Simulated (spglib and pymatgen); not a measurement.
**YSiPd: one structure**

This cell was written in a non-standard basis with a shifted origin.

```yaml
crystal:
  lattice:
    - [2.80605, 7.65803, 2.74498]
    - [-5.03062, -4.07593, -3.67318]
    - [-7.37219, -1.52389, 11.78758]
  atoms:
    - { symbol: Pd, position: [0.78817, 0.98175, 0.99057] }
    - { symbol: Pd, position: [0.78817, 0.98175, 0.20707] }
    - { symbol: Pd, position: [0.28817, 0.32877, 0.49057] }
    - { symbol: Pd, position: [0.28817, 0.98717, 0.25459] }
    - { symbol: Pd, position: [0.78817, 0.32335, 0.44305] }
    - { symbol: Pd, position: [0.28817, 0.32877, 0.70707] }
    - { symbol: Pd, position: [0.28817, 0.98717, 0.94305] }
    - { symbol: Pd, position: [0.78817, 0.32335, 0.75459] }
    - { symbol: Si, position: [0.28817, 0.31463, 0.00644] }
    - { symbol: Si, position: [0.78817, 0.99589, 0.69120] }
    - { symbol: Si, position: [0.28817, 0.99776, 0.74522] }
    - { symbol: Si, position: [0.28817, 0.31463, 0.19120] }
    - { symbol: Si, position: [0.78817, 0.99589, 0.50644] }
    - { symbol: Si, position: [0.78817, 0.31276, 0.95242] }
    - { symbol: Si, position: [0.28817, 0.99776, 0.45242] }
    - { symbol: Si, position: [0.78817, 0.31276, 0.24522] }
    - { symbol: Y, position: [0.78817, 0.69488, 0.85049] }
    - { symbol: Y, position: [0.78817, 0.60503, 0.09882] }
    - { symbol: Y, position: [0.78817, 0.61296, 0.59882] }
    - { symbol: Y, position: [0.78817, 0.69488, 0.34715] }
    - { symbol: Y, position: [0.28817, 0.69756, 0.09882] }
    - { symbol: Y, position: [0.28817, 0.70549, 0.59882] }
    - { symbol: Y, position: [0.28817, 0.61564, 0.35049] }
    - { symbol: Y, position: [0.28817, 0.61564, 0.84715] }
```

### Question
Find the space group, the conventional cell and the occupied Wyckoff positions.

### Answer
Orthorhombic, point group mmm, Pearson symbol oP24; the primitive cell holds 24 atoms. Sites, in one of the equivalent choices of origin:

Space group Pmmn, origin choice 1 (No. 59); a = 4.318 Å, b = 13.986 Å, c = 7.444 Å, α = β = γ = 90.00°

| atom | site | symmetry | x | y | z |
|---|---|---|---|---|---|
| Y | 4e | m.. | 0.5000 | 0.2517 | 0.2104 |
| Y | 2b | mm2 | 0.5000 | 0.0000 | 0.2923 |
| Y | 2a | mm2 | 0.0000 | 0.0000 | 0.6998 |
| Si | 4e | m.. | 0.0000 | 0.1464 | 0.4075 |
| Si | 4e | m.. | 0.0000 | 0.4076 | 0.0906 |
| Pd | 4e | m.. | 0.0000 | 0.1082 | 0.0765 |
| Pd | 4e | m.. | 0.0000 | 0.3442 | 0.4181 |

Coordinates from mp-505467 of the Materials Project (computed, not measured). Analysis: spglib and pymatgen, 0.01 Å.
